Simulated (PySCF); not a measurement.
Gas-phase reaction: NH + 2 SiH2F2 + 4 SiHF2 = trisilylamine + 3 SiF4

Method: PySCF energies plus ideal-gas RRHO corrections (1 bar). † marks an energy on the PBE0/def2-TZVP geometry and frequencies; other levels use their own. MP2 and CCSD(T) freeze the core. 6-31G* has spherical d functions here. Open shells (unrestricted): NH (multiplicity 3), SiHF2 (multiplicity 2); the rest are closed-shell singlets. SiHF2: computed as isolated molecules; such fragments, hydroxides, amides, oligomers or adducts are transient or little studied in the gas. MP2 isn't extrapolated to the basis-set limit; its ΔH°(298 K) is -1328.7 kJ in def2-SVP and -1381.5 kJ in def2-TZVPP. CCSD(T) isn't extrapolated to the basis-set limit. The harmonic model lacks anharmonicity and excited electronic states, which grow with temperature; levels with a mode under 35 cm⁻¹ are left out. Internal rotation in trisilylamine is treated as a harmonic vibration of one conformer, which makes the entropy rough.

ΔH° and ΔS° at 298 K: BLYP/def2-TZVP† -1186 kJ, -577 J/K; CCSD(T)/def2-SVP† -1295 kJ, -577 J/K; HF/6-31G* -1050 kJ, -586 J/K; HF/def2-TZVP† -1037 kJ, -577 J/K; M06-2X/def2-TZVP† -1354 kJ, -577 J/K; MP2/def2-SVP† -1329 kJ, -577 J/K.

### Question
With the heat capacities included, give log10 K (1 bar) at 600, 1000, 1400, 1800, 2500 K from BLYP/def2-TZVP†, CCSD(T)/def2-SVP†, HF/6-31G*, HF/def2-TZVP†, M06-2X/def2-TZVP†, MP2/def2-SVP†.

### Answer
```
T (K)  BLYP/def2-TZVP†  CCSD(T)/def2-SVP†  HF/6-31G*  HF/def2-TZVP†  M06-2X/def2-TZVP†  MP2/def2-SVP†
-----  ---------------  -----------------  ---------  -------------  -----------------  -------------
600               73.3               82.8       61.0           60.3               87.9           85.7
1000              32.4               38.1       24.9           24.6               41.2           39.9
1400              15.1               19.2        9.6            9.6               21.4           20.4
1800               5.7                8.8        1.3            1.3               10.5            9.8
2500              -3.4               -1.1       -6.7           -6.5                0.1           -0.4
```
